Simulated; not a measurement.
# P at a quarter monolayer on different metals

How does the change of the work function by P depend on the metal face under it?

How it was computed: unnamed code, plane waves with PAW datasets (the program's set soft_2), PBE; unreconstructed slabs of 4 or 5 layers at the tabulated experimental lattice constant with the lower two held, one adsorbate in a 2×2 cell relaxed from the site named, 6×6 k-points (12×12 for the clean 1×1 cell), 18 Å of vacuum, dipole correction. The dipole per adsorbate is the change of the cell's dipole; electronegativities are Pauling's.

Results:

| system | starting site | electronegativity, adsorbate less metal | clean (eV) | covered (eV) | change (eV) | dipole per adsorbate (D) |
| --- | --- | --- | --- | --- | --- | --- |
| P/Pt(111) | fcc | −0.09 | 5.70 | 5.12 | −0.59 | +0.42 |
| P/Pt(100) | hollow | −0.09 | 5.66 | 5.39 | −0.27 | +0.22 |
| P/Ir(111) | fcc | −0.01 | 5.49 | 5.24 | −0.25 | +0.18 |
| P/Pd(111) | fcc | −0.01 | 5.27 | 5.08 | −0.18 | +0.12 |
| P/Ni(111) | fcc | +0.28 | 5.07 | 5.20 | +0.13 | −0.07 |
| P/W(100) | hollow | −0.17 | 4.14 | 4.33 | +0.19 | −0.21 |
| P/W(110) | hollow | −0.17 | 4.84 | 5.12 | +0.28 | −0.19 |
| P/Ni(100) | hollow | +0.28 | 4.88 | 5.19 | +0.31 | −0.20 |
| P/Ru(0001) | fcc | −0.01 | 5.05 | 5.35 | +0.31 | −0.20 |
| P/Co(0001) | fcc | +0.31 | 4.93 | 5.24 | +0.31 | −0.18 |
| P/Ta(110) | hollow | +0.69 | 4.77 | 5.14 | +0.37 | −0.33 |
| P/Cu(110) | hollow | +0.29 | 4.43 | 4.91 | +0.48 | −0.58 |
| P/Mo(100) | hollow | +0.03 | 3.83 | 4.32 | +0.48 | −0.50 |
| P/Mo(110) | hollow | +0.03 | 4.60 | 5.13 | +0.53 | −0.44 |
| P/Al(100) | hollow | +0.58 | 4.29 | 4.84 | +0.55 | −0.41 |
| P/Cu(111) | fcc | +0.29 | 4.79 | 5.40 | +0.61 | −0.33 |
| P/Cu(100) | hollow | +0.29 | 4.57 | 5.20 | +0.63 | −0.50 |
| P/Nb(110) | hollow | +0.59 | 4.49 | 5.12 | +0.63 | −0.50 |

What this shows: The change runs from −0.59 eV (P/Pt(111)) to +0.63 eV (P/Nb(110)); falls of over 0.15 eV: 4, rises: 13, in between: 1. The covered faces span 4.32 to 5.40 eV and the clean ones 3.83 to 5.70 eV; covered follows clean with a slope of 0.44, where 0 would mean that the adsorbate alone sets the work function and 1 a step that doesn't depend on the clean value; the points scatter about that line by 0.21 eV. A positive dipole has its positive end outwards. Worked for P/Nb(110): −0.50 D is −0.104 e·Å, one in 30.8 Å², and the Helmholtz step −180.95 V·Å × p/A is +0.62 eV against a change of +0.63 eV; what is left is a shift on the thin slab's other side.

Caveats: A quarter monolayer means unlike densities on unlike faces. One starting site was run; real layers may sit elsewhere, sink into the surface or rebuild it. Changes under about 0.15 eV are within the error of slabs this thin. Only Co and Ni were run with spin. The table is a selection: not every member that was run is listed.

Wall times in the study that this comes from, which may hold more runs than are used here (cutoff 420 eV), on shared hosts:

| run | level | formula | atoms | k-mesh | hardware | runs | wall time |
| --- | --- | --- | --- | --- | --- | --- | --- |
| relaxation of atoms | PBE | various | 4 to 46 | 4×4×1 to 12×12×1 | 4 threads of Arm Neoverse V1 | 36 | 4.5 s to 42 min each |
| relaxation of atoms and DOS | PBE | various | 17 to 22 | 6×6×1 | 4 threads of Arm Neoverse V1 | 24 | 2.3 to 9.7 min each |
| relaxation of atoms | PBE | Ir; PIr36; PIr4 | 4 to 37 | 4×4×1 to 12×12×1 | 4 threads of Arm Neoverse V2 | 3 | 7.4 s to 6.7 min each |
| relaxation of atoms and DOS | PBE | PIr16; PIr8 | 17 to 18 | 6×6×1 | 4 threads of Arm Neoverse V2 | 2 | 1.8 to 3.7 min each |
| relaxation of atoms | PBE, spin-polarised | Ni; Ni36P; Ni4P | 4 to 37 | 4×4×1 to 12×12×1 | 4 threads of Arm Neoverse V2 | 6 | 22 s to 46 min each |
| relaxation of atoms and DOS | PBE, spin-polarised | Ni16P; Ni8P | 17 to 18 | 6×6×1 | 4 threads of Arm Neoverse V2 | 4 | 6 to 11 min each |
| relaxation of atoms | PBE, spin-polarised | Co; Co36P; Co4P | 4 to 37 | 4×4×1 to 12×12×1 | 4 threads of Arm Neoverse V1 | 3 | 36 s to 27 min each |
| relaxation of atoms and DOS | PBE, spin-polarised | Co16P; Co8P | 17 to 18 | 6×6×1 | 4 threads of Arm Neoverse V1 | 2 | 7.1 to 16 min each |
| relaxation of atoms | PBE | Mo; Mo36P; Mo4P | 4 to 37 | 4×4×1 to 12×12×1 | 4 threads of Arm Neoverse N1 | 3 | 31 s to 24 min each |
| relaxation of atoms and DOS | PBE | Mo16P; Mo8P | 17 to 18 | 6×6×1 | 4 threads of Arm Neoverse N1 | 2 | 5.9 to 6 min each |
| relaxation of atoms | PBE | Al; Al36P; Al4P | 4 to 37 | 4×4×1 to 12×12×1 | 2 threads of Arm Neoverse V1 | 3 | 6.5 s to 3.5 min each |
| relaxation of atoms and DOS | PBE | Al16P; Al8P | 17 to 18 | 6×6×1 | 2 threads of Arm Neoverse V1 | 2 | 69 to 77 s each |
